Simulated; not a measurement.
# Cu(111) / 1 layer Rh(111) / Cu(111): resistance against film thickness, part 3 of 4

Wanted: interface resistance and thickness dependence for Cu(111) / 1 layer Rh(111) / Cu(111).

unnamed code; plane-wave DFT, PBE, PAW files; ballistic transport by layer matching (Landauer), zero bias; PAW set soft_1 (the session's first sound run).

So far. Step 7 (With 6 layers, k-mesh 17×17×1, film layers 6): The conductance of the junction is 8.3e14 S/m², 4.9 % under the 8.7e14 S/m² of the last finished run, no more than the error estimates, leads' steps apart, of 3.9 and 2.9 % together.

## (8) With 7 layers, k-mesh 17×17×1, film layers 7

The stack now holds 7 film layers; the k-mesh follows the cell, and the energies span -0.27 to 0.27 eV.

System of this step: Cu(111) / 7 layers Rh(111) / Cu(111). The cell holds 15 atoms: 8 Cu and 7 Rh. Cell: a = 2.556 Å, b = 2.556 Å, c = 33.708 Å, α = 90.0°, β = 90.0°, γ = 120.0°. It derives from Cu and Rh. Regions: lead, 8 atoms (8 Cu); films, 7 atoms (7 Rh). The structure is stacked along c, and the current runs across the ab planes.

input.yaml

```yaml
crystal:
  lattice:
    - [2.5561627297, 0.0, 0.0]
    - [-1.2780813649, 2.2137018601, 0.0]
    - [0.0, 0.0, 33.7083260066]
  atoms:
    - { symbol: Cu, position: [0.0, 0.0, 0.030958199] }
    - { symbol: Cu, position: [0.3333333333, 0.6666666667, 0.092874597] }
    - { symbol: Cu, position: [0.6666666667, 0.3333333333, 0.154790995] }
    - { symbol: Cu, position: [0.0, 0.0, 0.216707393] }
    - { symbol: Rh, position: [0.3333333333, 0.6666666667, 0.2837133646] }
    - { symbol: Rh, position: [0.6666666667, 0.3333333333, 0.3558089097] }
    - { symbol: Rh, position: [0.0, 0.0, 0.4279044549] }
    - { symbol: Rh, position: [0.3333333333, 0.6666666667, 0.5] }
    - { symbol: Rh, position: [0.6666666667, 0.3333333333, 0.5720955451] }
    - { symbol: Rh, position: [0.0, 0.0, 0.6441910903] }
    - { symbol: Rh, position: [0.3333333333, 0.6666666667, 0.7162866354] }
    - { symbol: Cu, position: [0.6666666667, 0.3333333333, 0.783292607] }
    - { symbol: Cu, position: [0.0, 0.0, 0.845209005] }
    - { symbol: Cu, position: [0.3333333333, 0.6666666667, 0.907125403] }
    - { symbol: Cu, position: [0.6666666667, 0.3333333333, 0.969041801] }
kpoints:
  mp_grid: { grid: [17, 17, 1] }
hamiltonian:
  xc: pbe
  pseudopotentials: { kind: paw, paw: { folder: soft_1 } }
scf:
  occupations: { method: fermi_dirac, width: 0.1 }
output:
  transmission:
    leads: [[0, 1]]
    kmesh: [32, 32]
    e_range: [-0.27, 0.27]
    de: 0.036
  write_potential: true
  write_density: true
  volumetric_format: npy
```

Started as:

```
$ dft run input.yaml --threads 8 --pin off --max-ram 15360MiB --backend cpu --events-out ev --progress --plain --runs-dir out
```

Numbers of over 12 decimals in the logs are rounded to 6 here.

The program printed:

```text
[...]
Crystal: 15 atoms, lattice volume = 190.741 Å³
Basis set: ecut = 420 eV, 3803 PW (Γ)
Bands: 163, of which v1, the nominal top of the filled ones, is band 136 counted from 1 (135 counted from 0)
Symmetry: 12 space group operations
[...]
k-points: 33 of 289
[...]
--- Transmission ---
  basis      : 55 plane waves across, 60 finite elements along
  points     : 102, standing for a mesh of 32 x 32
[...]
filled         : 18.3 meV over the level at which it is neutral
    channels       : 7.880859e-1 a spin
[...]
slowest decay  : 0.0525 /Å at (0.0938, 0.0000)
  junction   : crystal 0 to crystal 0, 0.70 to 32.32 Å
    transmission   : 6.158391e-1 a spin
[...]
resistance     : 2.7692e-4 Ω µm² beyond half of each lead's own
[key lines of the parts left out:]
SCF converged after 16 iterations
Free energy (F): -97820.401472 eV
Fermi energy:    19.365226 eV
```

Elapsed: 77 s, on 8 threads of Intel Xeon at 2.50GHz (Skylake/Cascade Lake), shared host; peak memory 1.8 GiB; 7.4 min of CPU time.

Numbers from this step:

```yaml
free_energy: -97820.4015 eV
energy_at_zero_smearing: -97820.1796 eV
fermi_energy: 19.37 eV
step_of_the_lead_s_potential: 6.1 meV
lead_conductance_per_cell: 0.7895 G₀
conductance_of_the_junction: 8.32e14 S/m²
junction_conductance_per_cell: 0.6076 G₀
estimated_errors_of_the_junction_s_conductance: 0.2, 0, 3.4, 3, 0.8 % (energy step, band edges, k-mesh, leads' steps, distance from neutral)
area_resistance_that_the_stack_adds_contact_term_taken_off_spin_by_spin: 0.2769 fΩ m²
```

Per spin. The transmission, zone mean by energy, zero at the Fermi level:

```
energy (eV)  transmission, zone mean
     -0.270                    0.584
     -0.234                    0.583
     -0.198                    0.604
     -0.162                    0.592
     -0.126                    0.588
     -0.090                    0.586
     -0.054                    0.588
     -0.018                    0.602
      0.018                    0.616
      0.054                    0.630
      0.090                    0.629
      0.126                    0.653
      0.162                    0.635
      0.198                    0.621
      0.234                    0.615
      0.270                    0.601
```

The conductance of the junction is 8.3e14 S/m², 0.28 % over the 8.3e14 S/m² of the last finished run, within the error estimates, leads' steps apart, of 2.9 and 3.4 %.

## (9) With 8 layers, k-mesh 17×17×1, film layers 8

The stack now holds 8 film layers; the k-mesh follows the cell, and the energies span -0.27 to 0.27 eV.

System of this step: Cu(111) / 8 layers Rh(111) / Cu(111). The cell holds 18 atoms: 10 Cu and 8 Rh. Its edges and angles: a = 2.556 Å, b = 2.556 Å, c = 40.313 Å, α = 90.0°, β = 90.0°, γ = 120.0°. It derives from Cu and Rh. Regions: lead, 10 atoms (10 Cu); films, 8 atoms (8 Rh). The structure is stacked along c, and the current runs across the ab planes.

input.yaml, the sections that differ from step 8:

```yaml
crystal:
  lattice:
    - [2.5561627297, 0.0, 0.0]
    - [-1.2780813649, 2.2137018601, 0.0]
    - [0.0, 0.0, 40.3127424039]
  atoms:
    - { symbol: Cu, position: [0.0, 0.0, 0.0258863328] }
    - { symbol: Cu, position: [0.3333333333, 0.6666666667, 0.0776589983] }
    - { symbol: Cu, position: [0.6666666667, 0.3333333333, 0.1294316638] }
    - { symbol: Cu, position: [0.0, 0.0, 0.1812043294] }
    - { symbol: Rh, position: [0.3333333333, 0.6666666667, 0.2372327462] }
    - { symbol: Rh, position: [0.6666666667, 0.3333333333, 0.2975169143] }
    - { symbol: Rh, position: [0.0, 0.0, 0.3578010823] }
    - { symbol: Rh, position: [0.3333333333, 0.6666666667, 0.4180852504] }
    - { symbol: Rh, position: [0.6666666667, 0.3333333333, 0.4783694185] }
    - { symbol: Rh, position: [0.0, 0.0, 0.5386535866] }
    - { symbol: Rh, position: [0.3333333333, 0.6666666667, 0.5989377547] }
    - { symbol: Rh, position: [0.6666666667, 0.3333333333, 0.6592219228] }
    - { symbol: Cu, position: [0.0, 0.0, 0.7152503396] }
    - { symbol: Cu, position: [0.3333333333, 0.6666666667, 0.7670230051] }
    - { symbol: Cu, position: [0.6666666667, 0.3333333333, 0.8187956706] }
    - { symbol: Cu, position: [0.0, 0.0, 0.8705683362] }
    - { symbol: Cu, position: [0.3333333333, 0.6666666667, 0.9223410017] }
    - { symbol: Cu, position: [0.6666666667, 0.3333333333, 0.9741136672] }
# kpoints, hamiltonian, scf, output: as in step 8
```

The program printed:

```text
[...]
Crystal: 18 atoms, lattice volume = 228.113 Å³
Basis set: ecut = 420 eV, 4569 PW (Γ)
Bands: 196, of which v1, the nominal top of the filled ones, is band 163 counted from 1 (162 counted from 0)
Symmetry: 12 space group operations
[...]
k-points: 33 of 289
[...]
--- Transmission ---
  basis      : 55 plane waves across, 66 finite elements along
  points     : 102, standing for a mesh of 32 x 32
[...]
filled         : 18.5 meV over the level at which it is neutral
    channels       : 7.880859e-1 a spin
[...]
slowest decay  : 0.0529 /Å at (0.0938, 0.0000)
  junction   : crystal 0 to crystal 0, -1.39 to 36.84 Å
    transmission   : 6.297448e-1 a spin
[...]
resistance     : 2.2319e-4 Ω µm² beyond half of each lead's own
[key lines of the parts left out:]
SCF converged after 16 iterations
Free energy (F): -117473.482178 eV
Fermi energy:    19.240564 eV
```

Wall time 93 s (8 threads); peak memory 2.4 GiB.

This step gave:

```yaml
free_energy: -117473.4822 eV
energy_at_zero_smearing: -117473.2298 eV
fermi_energy: 19.24 eV
step_of_the_lead_s_potential: 3.5 meV
conductance_of_the_junction: 8.71e14 S/m²
junction_conductance_per_cell: 0.6360 G₀
estimated_errors_of_the_junction_s_conductance: 0, 0, 3, 1.7, 1.1 % (energy step, band edges, k-mesh, leads' steps, distance from neutral)
area_resistance_that_the_stack_adds_contact_term_taken_off_spin_by_spin: 0.2232 fΩ m²
```

Per spin. The transmission, zone mean by energy, zero at the Fermi level:

```
energy (eV)  transmission, zone mean
     -0.270                    0.572
     -0.234                    0.579
     -0.198                    0.587
     -0.162                    0.619
     -0.126                    0.645
     -0.090                    0.653
     -0.054                    0.658
     -0.018                    0.647
      0.018                    0.630
      0.054                    0.601
      0.090                    0.578
      0.126                    0.565
      0.162                    0.575
      0.198                    0.592
      0.234                    0.577
      0.270                    0.598
```

The conductance of the junction is 8.7e14 S/m², 4.7 % over the 8.3e14 S/m² of the last finished run, no more than the error estimates, leads' steps apart, of 3.4 and 3 % together.

## (10) With 9 layers, k-mesh 17×17×1, film layers 9

The stack now holds 9 film layers; the k-mesh follows the cell, and the energies span -0.27 to 0.27 eV.

System of this step: Cu(111) / 9 layers Rh(111) / Cu(111). The cell holds 18 atoms: 9 Cu and 9 Rh. Cell: a = 2.556 Å, b = 2.556 Å, c = 40.656 Å, α = 90.0°, β = 90.0°, γ = 120.0°. It derives from Cu and Rh. Regions: lead, 9 atoms (9 Cu); films, 9 atoms (9 Rh). The structure is stacked along c, and the current runs across the ab planes.

input.yaml, the sections that differ from step 9:

```yaml
crystal:
  lattice:
    - [2.5561627297, 0.0, 0.0]
    - [-1.2780813649, 2.2137018601, 0.0]
    - [0.0, 0.0, 40.6558644139]
  atoms:
    - { symbol: Cu, position: [0.0, 0.0, 0.0256678607] }
    - { symbol: Cu, position: [0.3333333333, 0.6666666667, 0.0770035821] }
    - { symbol: Cu, position: [0.6666666667, 0.3333333333, 0.1283393035] }
    - { symbol: Cu, position: [0.0, 0.0, 0.1796750249] }
    - { symbol: Rh, position: [0.3333333333, 0.6666666667, 0.2352305805] }
    - { symbol: Rh, position: [0.6666666667, 0.3333333333, 0.2950059702] }
    - { symbol: Rh, position: [0.0, 0.0, 0.3547813599] }
    - { symbol: Rh, position: [0.3333333333, 0.6666666667, 0.4145567496] }
    - { symbol: Rh, position: [0.6666666667, 0.3333333333, 0.4743321393] }
    - { symbol: Rh, position: [0.0, 0.0, 0.534107529] }
    - { symbol: Rh, position: [0.3333333333, 0.6666666667, 0.5938829187] }
    - { symbol: Rh, position: [0.6666666667, 0.3333333333, 0.6536583084] }
    - { symbol: Rh, position: [0.0, 0.0, 0.7134336981] }
    - { symbol: Cu, position: [0.3333333333, 0.6666666667, 0.7689892537] }
    - { symbol: Cu, position: [0.6666666667, 0.3333333333, 0.8203249751] }
    - { symbol: Cu, position: [0.0, 0.0, 0.8716606965] }
    - { symbol: Cu, position: [0.3333333333, 0.6666666667, 0.9229964179] }
    - { symbol: Cu, position: [0.6666666667, 0.3333333333, 0.9743321393] }
# kpoints, hamiltonian, scf, output: as in step 9
```

The program printed:

```text
[...]
Crystal: 18 atoms, lattice volume = 230.055 Å³
Basis set: ecut = 420 eV, 4605 PW (Γ)
Bands: 195, of which v1, the nominal top of the filled ones, is band 162 counted from 1 (161 counted from 0)
Symmetry: 12 space group operations
[...]
k-points: 33 of 289
[...]
--- Transmission ---
  basis      : 55 plane waves across, 68 finite elements along
  points     : 102, standing for a mesh of 32 x 32
[...]
filled         : 18.7 meV over the level at which it is neutral
    channels       : 7.880859e-1 a spin
[...]
slowest decay  : 0.0534 /Å at (0.0938, 0.0000)
  junction   : crystal 0 to crystal 0, -0.70 to 37.87 Å
    transmission   : 6.069845e-1 a spin
[...]
resistance     : 3.1065e-4 Ω µm² beyond half of each lead's own
[key lines of the parts left out:]
SCF converged after 16 iterations
Free energy (F): -117250.995554 eV
Fermi energy:    19.573700 eV
```

Run time: 99 s. Hardware: 8 threads; peak memory 2.5 GiB.

This step gave:

```
free energy                                                                : -117250.9956 eV
energy at zero smearing                                                    : -117250.7252 eV
Fermi energy                                                               : 19.57 eV
step of the lead's potential                                               : 5.1 meV
conductance of the junction                                                : 8.09e14 S/m²
junction conductance per cell                                              : 0.5910 G₀
estimated errors of the junction's conductance                             : 0.3, 0, 2.9, 2.8, 0.5 % (energy step, band edges, k-mesh, leads' steps, distance from neutral)
area resistance that the stack adds (contact term taken off, spin by spin) : 0.3106 fΩ m²
```

Per spin. The transmission, zone mean by energy, zero at the Fermi level:

```
energy (eV)  transmission, zone mean
     -0.270                    0.604
     -0.234                    0.602
     -0.198                    0.632
     -0.162                    0.609
     -0.126                    0.605
     -0.090                    0.607
     -0.054                    0.603
     -0.018                    0.591
      0.018                    0.607
      0.054                    0.561
      0.090                    0.577
      0.126                    0.604
      0.162                    0.611
      0.198                    0.673
      0.234                    0.639
      0.270                    0.620
```

The conductance of the junction is 8.1e14 S/m², 7.1 % under the 8.7e14 S/m² of the last finished run.

## (11) With 10 layers, k-mesh 17×17×1, film layers 10

The stack now holds 10 film layers; the k-mesh follows the cell, and the energies span -0.27 to 0.27 eV.

System of this step: Cu(111) / 10 layers Rh(111) / Cu(111). The cell holds 18 atoms: 8 Cu and 10 Rh. Cell: a = 2.556 Å, b = 2.556 Å, c = 40.999 Å, α = 90.0°, β = 90.0°, γ = 120.0°. It derives from Cu and Rh. Regions: lead, 8 atoms (8 Cu); films, 10 atoms (10 Rh). The structure is stacked along c, and the current runs across the ab planes.

input.yaml, the sections that differ from step 10:

```yaml
crystal:
  lattice:
    - [2.5561627297, 0.0, 0.0]
    - [-1.2780813649, 2.2137018601, 0.0]
    - [0.0, 0.0, 40.9989864239]
  atoms:
    - { symbol: Cu, position: [0.0, 0.0, 0.0254530454] }
    - { symbol: Cu, position: [0.3333333333, 0.6666666667, 0.0763591363] }
    - { symbol: Cu, position: [0.6666666667, 0.3333333333, 0.1272652272] }
    - { symbol: Cu, position: [0.0, 0.0, 0.1781713181] }
    - { symbol: Rh, position: [0.3333333333, 0.6666666667, 0.2332619272] }
    - { symbol: Rh, position: [0.6666666667, 0.3333333333, 0.2925370545] }
    - { symbol: Rh, position: [0.0, 0.0, 0.3518121818] }
    - { symbol: Rh, position: [0.3333333333, 0.6666666667, 0.4110873091] }
    - { symbol: Rh, position: [0.6666666667, 0.3333333333, 0.4703624364] }
    - { symbol: Rh, position: [0.0, 0.0, 0.5296375636] }
    - { symbol: Rh, position: [0.3333333333, 0.6666666667, 0.5889126909] }
    - { symbol: Rh, position: [0.6666666667, 0.3333333333, 0.6481878182] }
    - { symbol: Rh, position: [0.0, 0.0, 0.7074629455] }
    - { symbol: Rh, position: [0.3333333333, 0.6666666667, 0.7667380728] }
    - { symbol: Cu, position: [0.6666666667, 0.3333333333, 0.8218286819] }
    - { symbol: Cu, position: [0.0, 0.0, 0.8727347728] }
    - { symbol: Cu, position: [0.3333333333, 0.6666666667, 0.9236408637] }
    - { symbol: Cu, position: [0.6666666667, 0.3333333333, 0.9745469546] }
# kpoints, hamiltonian, scf, output: as in step 10
```

The program printed:

```text
[...]
Crystal: 18 atoms, lattice volume = 231.996 Å³
Basis set: ecut = 420 eV, 4631 PW (Γ)
Bands: 194, of which v1, the nominal top of the filled ones, is band 161 counted from 1 (160 counted from 0)
Symmetry: 12 space group operations
[...]
k-points: 33 of 289
[...]
--- Transmission ---
  basis      : 55 plane waves across, 75 finite elements along
  points     : 102, standing for a mesh of 32 x 32
[...]
filled         : 20.0 meV over the level at which it is neutral
    channels       : 7.880859e-1 a spin
[...]
slowest decay  : 0.0533 /Å at (0.0938, 0.0000)
  junction   : crystal 0 to crystal 0, 0.70 to 39.61 Å
    transmission   : 6.143058e-1 a spin
[...]
resistance     : 2.5083e-4 Ω µm² beyond half of each lead's own
[key lines of the parts left out:]
SCF converged after 16 iterations
Free energy (F): -117028.508337 eV
Fermi energy:    19.899955 eV
```

Run time: 98 s. Hardware: 8 threads; peak memory 2.5 GiB.

Numbers from this step:

```yaml
free_energy: -117028.5083 eV
energy_at_zero_smearing: -117028.2186 eV
fermi_energy: 19.90 eV
step_of_the_lead_s_potential: 6 meV
lead_conductance_per_cell: 0.7896 G₀
conductance_of_the_junction: 8.50e14 S/m²
junction_conductance_per_cell: 0.6211 G₀
estimated_errors_of_the_junction_s_conductance: 0.2, 0.1, 3.7, 4.2, 0.6 % (energy step, band edges, k-mesh, leads' steps, distance from neutral)
area_resistance_that_the_stack_adds_contact_term_taken_off_spin_by_spin: 0.2508 fΩ m²
```

Per spin. Transmission, zone mean against energy, zero at the Fermi level:

```
energy (eV)  transmission, zone mean
     -0.270                    0.564
     -0.234                    0.590
     -0.198                    0.568
     -0.162                    0.580
     -0.126                    0.588
     -0.090                    0.590
     -0.054                    0.619
     -0.018                    0.612
      0.018                    0.614
      0.054                    0.629
      0.090                    0.624
      0.126                    0.606
      0.162                    0.589
      0.198                    0.573
      0.234                    0.600
      0.270                    0.575
```

The conductance of the junction is 8.5e14 S/m², 5.1 % over the 8.1e14 S/m² of the last finished run, no more than the error estimates, leads' steps apart, of 2.9 and 3.7 % together.

## (12) All levels side by side

Times are for 8 threads of Intel Xeon at 2.50GHz (Skylake/Cascade Lake), shared host. The runs compared:

```
no.  film layers  area resistance that the stack adds (contact term taken off, spin by spin) (fΩ m²)  conductance of the junction (S/m²)  time  memory (GiB)
  1            1                                                                              0.2766                             8.32e14  89 s           1.1
  2            2                                                                              0.1705                             9.13e14  54 s           1.3
  3            3                                                                              0.2449                             8.55e14  56 s           1.3
  4            4                                                                              0.2673                             8.39e14  56 s           1.3
  5            5                                                                              0.2207                             8.72e14  87 s           1.8
  6            6                                                                              0.2797                             8.30e14  97 s           1.8
  7            7                                                                              0.2769                             8.32e14  77 s           1.8
  8            8                                                                              0.2232                             8.71e14  93 s           2.4
  9            9                                                                              0.3106                             8.09e14  99 s           2.5
 10           10                                                                              0.2508                             8.50e14  98 s           2.5
```

[end of part 3 of 4]

[Logs are printed without paths, hosts, clocks, repeated set-up lines and the standing remarks that a program may print on its own settings, such as how far it seeks lower states.]

[Hosts, paths, dates, database ids (printed as entryN), source tags and the programs' standing remarks are cut or masked in the printed files.]
